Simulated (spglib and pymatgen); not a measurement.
# Sm2Zn17 structure problem

The cell below is in an arbitrary setting: basis, origin, orientation and order of atoms are not standard.

```
CELL_PARAMETERS angstrom
      0.00000    10.29622     4.33684
      4.45840     2.57406     4.33684
      4.45840     7.72217     0.00000
ATOMIC_POSITIONS crystal
  Sm 0.21310 0.97912 0.50633
  Sm 0.54064 0.63420 0.85125
  Zn 0.22703 0.49625 0.47847
  Zn 0.87687 0.30666 0.47214
  Zn 0.37687 0.30666 0.67879
  Zn 0.58352 0.60001 0.47214
  Zn 0.17022 0.01331 0.88544
  Zn 0.87687 0.80666 0.67879
  Zn 0.52671 0.11707 0.87911
  Zn 0.17022 0.01331 0.17879
  Zn 0.87687 0.30666 0.88544
  Zn 0.58352 0.60001 0.17879
  Zn 0.97608 0.50508 0.98037
  Zn 0.22703 0.49625 0.98920
  Zn 0.52671 0.11707 0.36838
  Zn 0.03744 0.60634 0.36838
  Zn 0.71630 0.00698 0.98920
  Zn 0.87687 0.80666 0.17879
  Zn 0.77766 0.10824 0.37721
```

Task: Find the space group, the conventional cell and the occupied Wyckoff positions.

Result: Trigonal, point group -3m, Pearson symbol hR19; the primitive cell holds 19 atoms. Sites, in one of the equivalent choices of origin:

Space group R-3m, hexagonal axes (No. 166); a = 8.9168 Å, b = 8.9168 Å, c = 13.0105 Å, α = 90.00°, β = 90.00°, γ = 120.00°

```json
[
 {"atom": "Sm", "site": "6c", "symmetry": "3m", "x": "0.0000", "y": "0.0000", "z": "0.3362"},
 {"atom": "Zn", "site": "18h", "symmetry": ".m", "x": "0.0072", "y": "0.5036", "z": "0.1534"},
 {"atom": "Zn", "site": "6c", "symmetry": "3m", "x": "0.0000", "y": "0.0000", "z": "0.0992"},
 {"atom": "Zn", "site": "9d", "symmetry": ".2/m", "x": "0.5000", "y": "0.5000", "z": "0.5000"},
 {"atom": "Zn", "site": "18f", "symmetry": ".2", "x": "0.0000", "y": "0.2933", "z": "0.0000"}
]
```

Structure: Materials Project mp-30712, relaxed with DFT. Worked out with spglib and pymatgen to 0.01 Å.
